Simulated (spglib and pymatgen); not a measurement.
Space group Fm-3m (No. 225); a = b = c = 6.367 Å, α = β = γ = 90.00°

```tsv
atom	site	symmetry	x	y	z
Sn	8c	-43m	0.2500	0.2500	0.2500
Ir	4a	m-3m	0.0000	0.0000	0.0000
```

Q: Expand the sites to the full conventional cell.

A: 12 atoms, in fractional coordinates:

| atom | x | y | z |
|---|---|---|---|
| Sn | 0.2500 | 0.2500 | 0.2500 |
| Sn | 0.2500 | 0.2500 | 0.7500 |
| Sn | 0.2500 | 0.7500 | 0.2500 |
| Sn | 0.2500 | 0.7500 | 0.7500 |
| Sn | 0.7500 | 0.2500 | 0.2500 |
| Sn | 0.7500 | 0.2500 | 0.7500 |
| Sn | 0.7500 | 0.7500 | 0.2500 |
| Sn | 0.7500 | 0.7500 | 0.7500 |
| Ir | 0.0000 | 0.0000 | 0.0000 |
| Ir | 0.0000 | 0.5000 | 0.5000 |
| Ir | 0.5000 | 0.0000 | 0.5000 |
| Ir | 0.5000 | 0.5000 | 0.0000 |

Structure: Materials Project mp-2083, relaxed with DFT. By spglib and pymatgen, symprec 0.01 Å.
